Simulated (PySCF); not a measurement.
Gas-phase reaction: 2 HPO2 + H2 → 2 PO + 2 H2O

Energies from PySCF (xtb for GFN2), thermal terms from the rigid-rotor harmonic-oscillator model, ideal gas at 1 bar. † marks an energy on the PBE0/def2-TZVP geometry and frequencies; other levels use their own. MP2 freezes the core. Open shells (unrestricted): PO (multiplicity 2, electronic degeneracy 4); the rest are closed-shell singlets. GFN2 has no spin-polarisation term. Spin-orbit splitting is ignored; it lowers the true energy and changes the entropy of PO. HPO2: computed as isolated molecules; such fragments, hydroxides, amides, oligomers or adducts are transient or little studied in the gas. MP2 isn't extrapolated to the basis-set limit; its ΔH°(298 K) is 335.7 kJ in def2-SVP and 388.0 kJ in def2-TZVPP. The harmonic model lacks anharmonicity and excited electronic states, which grow with temperature; levels with a mode under 35 cm⁻¹ are left out. Internal rotation in HPO2 is treated as a harmonic vibration of one conformer, which makes the entropy rough.

```tsv
level	ΔE electronic, kJ	ΔH°(298 K), kJ	ΔS°(298 K), J/K	ΔG°(600 K), kJ
GFN2-xTB	425	440	169	340
HF/def2-TZVP†	297	310	171	208
MP2/def2-SVP†	322	336	171	234
MP2/def2-TZVPP†	374	388	171	286
PBE/def2-TZVP†	379	393	171	291
PBE0/def2-QZVP†	361	374	171	272
PBE0/def2-SVP†	347	360	171	258
r2SCAN/def2-TZVP†	390	403	171	301
LDA/def2-TZVP†	450	463	171	361
ωB97M-V/def2-TZVP†	402	415	171	313
ωB97X-V/def2-TZVP†	391	404	171	302
```
ΔH° is lowest at HF/def2-TZVP† and highest at LDA/def2-TZVP†. No reference value is set beside these.
